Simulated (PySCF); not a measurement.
Gas-phase reaction: 2 Ge₂H₆ + 3 GeCl₄ → 5 GeH₂Cl₂ + 2 GeHCl

Computed with PySCF and rigid-rotor harmonic-oscillator thermochemistry at 1 bar. † marks an energy on the PBE0/def2-TZVP geometry and frequencies; other levels use their own. MP2 and CCSD(T) freeze the core. All species are closed-shell singlets. Ge: all electrons, no relativistic terms. GeHCl: computed as isolated molecules; such fragments, hydroxides, amides, oligomers or adducts are transient or little studied in the gas. MP2 isn't extrapolated to the basis-set limit; its ΔH°(298 K) is 310.8 kJ in def2-SVP and 307.2 kJ in def2-TZVPP. CCSD(T) isn't extrapolated to the basis-set limit; its ΔH°(298 K) is 270.0 kJ in def2-SVP and 274.0 kJ in def2-TZVPP. The harmonic model lacks anharmonicity and excited electronic states, which grow with temperature; levels with a mode under 35 cm⁻¹ are left out. Internal rotation in Ge₂H₆ is treated as a harmonic vibration of one conformer, which makes the entropy rough.

| level | ΔE electronic, kJ | ΔH°(298 K), kJ | ΔS°(298 K), J/K | ΔG°(2000 K), kJ |
|---|---|---|---|---|
| CCSD(T)/def2-TZVPP† | 283 | 274 | 386 | -426 |
| MP2/def2-TZVPP† | 317 | 307 | 386 | -393 |
| PBE/def2-TZVP† | 233 | 224 | 386 | -476 |
| PBE0/def2-TZVP | 255 | 246 | 386 | -454 |
| ωB97M-V/def2-TZVP† | 245 | 236 | 386 | -464 |
| ωB97X-V/def2-TZVP† | 268 | 259 | 386 | -441 |
ΔH° is lowest at PBE/def2-TZVP† and highest at MP2/def2-TZVPP†. No reference value is set beside these.
